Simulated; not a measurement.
## Preparing Li2NbOF5 (Cm) as a host crystal

Aim: the runs on the perfect crystal Li2NbOF5 (Cm) that a defect calculation needs first.

Calculated with an electronic-structure code; plane-wave PAW DFT, PBEsol; relaxation of the host's cell and atoms; PAW set soft_1, in the first sound run; inputs show where later runs differ.

Report form: the programs' logs are mostly left out.

## Step 1: Set-up

The structure is monoclinic, space group Cm (No. 8). The conventional cell has a = 5.041 Å, b = 8.714 Å, c = 4.652 Å, α = 90.00°, β = 90.70°, γ = 90.00°. Nearest to Li lie 5 F at 2.00 to 2.13 Å and 1 O at 2.07 Å. Nearest to Nb lie 1 O at 1.78 Å and 5 F at 2.00 to 2.15 Å. Nearest to O lie 1 Nb at 1.78 Å and 2 Li at 2.07 Å. Nearest to F lie 2 Li at 2.00 Å and 1 Nb at 2.15 Å. F has 1 Nb at 2.00 Å and 2 Li at 2.08 to 2.13 Å nearest. Nearest to F lie 1 Nb at 2.00 Å and 2 Li at 2.06 to 2.10 Å. Farther neighbours and most contacts between anions are not listed.

## Step 2: Host cell relaxation

Cell and atoms are relaxed together, until forces and stress fall under their thresholds.

File cell/input.yaml:

```yaml
crystal:
  lattice:
    - [2.520435, -4.3568, 0.0]
    - [2.520435, 4.3568, 0.0]
    - [-0.057084, 0.0, 4.651158]
  atoms:
    - { symbol: Li, position: [0.342151, 0.66413, 0.503488] }
    - { symbol: Li, position: [0.66413, 0.342151, 0.503488] }
    - { symbol: Nb, position: [0.024778, 0.024778, 0.018489] }
    - { symbol: O, position: [0.311577, 0.311577, 0.246515] }
    - { symbol: F, position: [0.677604, 0.677604, 0.745278] }
    - { symbol: F, position: [0.674479, 0.996627, 0.244049] }
    - { symbol: F, position: [0.992797, 0.315834, 0.747326] }
    - { symbol: F, position: [0.315834, 0.992797, 0.747326] }
    - { symbol: F, position: [0.996627, 0.674479, 0.244049] }
basis:
  ecutwfc: 420
  xc_grid: 2
hamiltonian:
  xc: pbesol
  pseudopotentials: { kind: paw, paw: { folder: soft_1 }, xc_functional: pbe }
kpoints:
  mp_grid: { grid: [7, 7, 6] }
scf:
  occupations: { method: fixed }
  max_iter: 100
relax:
  f_tol: 0.005
  max_steps: 60
  cell: {}
output:
  forces: true
  stress: true
checkpoint:
  write: "../cell.run"
  compress: false
  write_wavefunctions: false
  write_every: 100000
```

On the command line:

```
dft run input.yaml --threads 4 --pin off --max-ram 7536MiB --backend cpu --events-out ev --progress --plain --runs-dir out
```

It took 75 s on 4 threads of Arm Neoverse V1, shared host; peak memory 0.58 GiB; 4.8 min of CPU time.

The steps of the relaxation:

| step | energy less that of the first step (eV) | largest force component (eV/Å) | pressure (GPa) | volume (Å³) |
| --- | --- | --- | --- | --- |
| 1 | 0.0000 | 1.3153 | -7.05 | 102.15 |
| 2 | -0.1423 | 0.1287 | -0.50 | 98.75 |
| 3 | -0.1479 | 0.0822 | -0.19 | 98.17 |
| 4 | -0.1526 | 0.0269 | 0.08 | 97.47 |
| 5 | -0.1520 | 0.0699 | -0.05 | 97.85 |
| 6 | -0.1524 | 0.0291 | 0.00 | 97.74 |
| 7 | -0.1525 | 0.0015 | 0.00 | 97.74 |
| 8 | -0.1435 | 0.0021 | -0.21 | 97.74 |
| 9 | -0.1447 | 0.0075 | 0.04 | 97.39 |
| 10 | -0.1447 | 0.0047 | -0.01 | 97.39 |
| 11* | -0.1437 | 0.0047 | -0.02 | 97.39 |

Relaxation steps marked * repeat the geometry before them on a plane-wave basis chosen anew for their cell, so energy and pressure can jump there. The log counts 2 steps on a newly chosen plane-wave basis, not all of them marked here; energy and pressure can jump at such steps.

The run keeps the 2 symmetry operations that it works with, so distortions that break them were not tested.

| cell as run | before | after | change |
| --- | --- | --- | --- |
| a (Å) | 5.033 | 4.964 | -1.4 % |
| b (Å) | 5.033 | 4.964 | -1.4 % |
| c (Å) | 4.652 | 4.554 | -2.1 % |
| α (°) | 90.35 | 90.50 | +0.2 % |
| β (°) | 90.35 | 90.50 | +0.2 % |
| γ (°) | 119.90 | 119.79 | -0.1 % |
| volume (Å³/atom) | 11.35 | 10.82 | -4.7 % |

The atoms that moved most (Å, as changes of fractional coordinates times the final cell):

| atom | dx | dy | dz | length |
| --- | --- | --- | --- | --- |
| Li1 | 0.018 | -0.023 | 0.014 | 0.032 |
| Li2 | 0.018 | 0.023 | 0.014 | 0.032 |
| F7 | -0.020 | -0.012 | -0.002 | 0.024 |
| F8 | -0.020 | 0.012 | -0.002 | 0.024 |
| F6 | -0.003 | -0.007 | -0.017 | 0.018 |
| F9 | -0.003 | 0.007 | -0.017 | 0.018 |
| F5 | 0.016 | 0.000 | -0.007 | 0.017 |
| O4 | -0.005 | 0.000 | 0.009 | 0.010 |

Numbers from this step:

```
pressure : -0.02235 GPa
```

The relaxation ends with a largest force component of 0.0047 eV/Å and a pressure of -0.02 GPa.

## Step 3: Primitive cell on a dense mesh

A dense mesh gives the host's converged energy, against which the supercell's sampling is tested.

This step: plane-wave PAW DFT, PBEsol; single point of the host's primitive cell on a dense mesh; PAW set soft_1.

File dense/input.yaml:

```yaml
crystal:
  lattice:
    - [2.4899759671, -4.2946492244, -0.006222111]
    - [2.4899759671, 4.2946492244, -0.006222111]
    - [-0.0678763029, 0.0, 4.5538118231]
  atoms:
    - { symbol: Li, position: [0.348375425, 0.6650368706, 0.5065275919] }
    - { symbol: Li, position: [0.6650368706, 0.348375425, 0.5065275919] }
    - { symbol: Nb, position: [0.0250268621, 0.0250268621, 0.0200602552] }
    - { symbol: O, position: [0.3105924817, 0.3105924817, 0.2485101772] }
    - { symbol: F, position: [0.6807439106, 0.6807439106, 0.7437774568] }
    - { symbol: F, position: [0.6746667345, 0.9951235477, 0.2403879698] }
    - { symbol: F, position: [0.9900475852, 0.3103635826, 0.7469144937] }
    - { symbol: F, position: [0.3103635826, 0.9900475852, 0.7469144937] }
    - { symbol: F, position: [0.9951235477, 0.6746667345, 0.2403879698] }
basis:
  ecutwfc: 420
  xc_grid: 2
hamiltonian:
  xc: pbesol
  pseudopotentials: { kind: paw, paw: { folder: soft_1 }, xc_functional: pbe }
kpoints:
  mp_grid: { grid: [7, 7, 6] }
scf:
  occupations: { method: fermi_dirac, width: 0.01 }
  max_iter: 80
```

Elapsed: 8.2 s, on 4 threads; peak memory 0.52 GiB.

## Step 4: Self-consistent run

This step: plane-wave PAW DFT, PBEsol; single point of the defect-free supercell, a test of its k-points; PAW set soft_1.

System of this step: Li2NbOF5 (Cm). The cell holds 72 atoms: 16 Li, 8 Nb, 8 O and 40 F. Cell: a = 9.929 Å, b = 9.929 Å, c = 9.109 Å, α = 90.5°, β = 90.5°, γ = 119.8°.

File pristine.sampling/input.yaml:

```yaml
crystal:
  lattice:
    - [4.9799519343, -8.5892984487, -0.012444222]
    - [4.9799519343, 8.5892984487, -0.012444222]
    - [-0.1357526057, 0.0, 9.1076236461]
  atoms:
    - { symbol: Li, position: [0.1741877125, 0.3325184353, 0.253263796] }
    - { symbol: Li, position: [0.3325184353, 0.1741877125, 0.253263796] }
    - { symbol: Nb, position: [0.012513431, 0.012513431, 0.0100301276] }
    - { symbol: O, position: [0.1552962408, 0.1552962408, 0.1242550886] }
    - { symbol: F, position: [0.3403719553, 0.3403719553, 0.3718887284] }
    - { symbol: F, position: [0.3373333672, 0.4975617738, 0.1201939849] }
    - { symbol: F, position: [0.4950237926, 0.1551817913, 0.3734572468] }
    - { symbol: F, position: [0.1551817913, 0.4950237926, 0.3734572468] }
[... 60 atom lines left out ...]
    - { symbol: F, position: [0.8373333673, 0.9975617738, 0.6201939849] }
    - { symbol: F, position: [0.9950237926, 0.6551817913, 0.8734572468] }
    - { symbol: F, position: [0.6551817913, 0.9950237926, 0.8734572468] }
    - { symbol: F, position: [0.9975617738, 0.8373333673, 0.6201939849] }
basis:
  ecutwfc: 420
  xc_grid: 2
hamiltonian:
  xc: pbesol
  pseudopotentials: { kind: paw, paw: { folder: soft_1 }, xc_functional: pbe }
kpoints:
  mp_grid: { grid: [1, 1, 1], shift: [0.25, 0.25, 0.25] }
scf:
  occupations: { method: fermi_dirac, width: 0.01 }
  max_iter: 80
```

Elapsed: 11 s, on 4 threads; peak memory 1.5 GiB; 40 s of CPU time.

Numbers from this step:

* energy over dense mesh: -1.15e-4 eV/atom

## Step 5: Defect free supercell relaxed from its symmetric sites

This cell, the one that will hold the defects, is built from the relaxed host. Its coarser k-points can move the atoms a little, so it is relaxed from the symmetric sites, as the reference for the test of stability.

This step: plane-wave PAW DFT, PBEsol; relaxation of the defect-free supercell from its symmetric sites; PAW set soft_1.

pristine.symmetric/input.yaml, as its differences from pristine.sampling/input.yaml of step 4:

```diff
@@ -89 +89,12 @@
   max_iter: 80
+output:
+  forces: true
+relax:
+  f_tol: 0.01
+  max_steps: 60
+  escape_saddle: false
+checkpoint:
+  write: "../pristine.symmetric.run"
+  compress: false
+  write_wavefunctions: false
+  write_every: 100000
```

Elapsed: 17 s, on 4 threads; peak memory 1.5 GiB; 62 s of CPU time.

No atom moved by 0.005 Å in the relaxation.

## Step 6: Defect free supercell relaxed from displaced atoms

This step: plane-wave PAW DFT, PBEsol; relaxation of the defect-free supercell from random displacements, a test of the host's stability; PAW set soft_1.

pristine.rattled/input.yaml, as its differences from pristine.symmetric/input.yaml of step 5:

```diff
@@ -93,6 +93,6 @@
   f_tol: 0.01
-  max_steps: 60
-  escape_saddle: false
+  max_steps: 120
+  random_displacement: { amplitude: 0.08, seed: 1033 }
 checkpoint:
-  write: "../pristine.symmetric.run"
+  write: "../pristine.rattled.run"
   compress: false
```

Run time: 57 s. Hardware: 4 threads; peak memory 1.5 GiB.

Relaxation path:

| step | energy less that of the first step (eV) | largest force component (eV/Å) |
| --- | --- | --- |
| 1 | 0.0000 | 4.5757 |
| 2 | -2.0491 | 0.8999 |
| 3 | -2.3682 | 0.0540 |
| 4 | -2.3766 | 0.0093 |
| 5 | -2.3766 | 0.0093 |

The relaxation ends 33 meV an atom lower than the displaced start, with a largest force component of 0.0093 eV/Å.

## Step 7: Outcome

* primitive cell vectors, lengths: 4.964, 4.964, 4.554 Å
* supercell relaxed in its symmetry less the displaced and relaxed one: 0.000 eV
* energy an atom at one point at (¼, ¼, ¼) less that on the dense mesh: 0.000 eV

What this shows: Step 2: The cell shrank by 4.7 % in volume. Step 2: First to last step the energy falls by 0.144 eV, across changes of basis; the largest move, 0.032 Å, is that of Li1 and 1 other atom alike. Step 6: The energy fell by 2.377 eV from the randomly displaced start; the atoms end within 0.005 Å of the sites as typed, once the mean shift is taken out. The displaced cell ends within 0.01 eV of the symmetric one relaxed in its symmetry, so no lower structure shows in this supercell. All at zero temperature.

[Logs are printed without paths, hosts, clocks, repeated set-up lines and the standing remarks that a program may print on its own settings, such as how far it seeks lower states.]

[Hosts, paths, dates, database ids (printed as entryN), source tags and the programs' standing remarks are cut or masked in the printed files.]

[Runs of the host that timed out are not shown.]

[For some hosts the program warned that the k-mesh of the response run may be too coarse for force constants and the static dielectric constant; such warnings are not always shown.]
